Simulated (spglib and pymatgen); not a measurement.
**LuAlB4 structure problem**

LuAlB4: orthorhombic, a = 5.8837 Å, b = 11.4062 Å, c = 3.4930 Å, α = 90.00°, β = 90.00°, γ = 90.00°.

Question: Give the spacings of the planes (-2 3 3) and (201) and the angle between them.

Answer: d(-2 3 3) = 1.041 Å, d(201) = 2.250 Å, angle between normals 72.2°; both lie in the zone [3 8 -6].

Question: Give the spacings of the planes (-1 -1 3) and (1 -1 2) and the angle between them.

Answer: d(-1 -1 3) = 1.136 Å, d(1 -1 2) = 1.657 Å, angle between normals 27.6°; both lie in the zone [152].

Question: Compute d for (-2 3 3) and (3 -2 2) and their interplanar angle.

Answer: d(-2 3 3) = 1.041 Å, d(3 -2 2) = 1.271 Å, angle between normals 68.9°; both lie in the zone [12 13 -5].

The structure is the DFT-relaxed one (GGA, GGA+U or r2SCAN) of Materials Project entry mp-8631. Analysis: spglib and pymatgen, 0.01 Å.
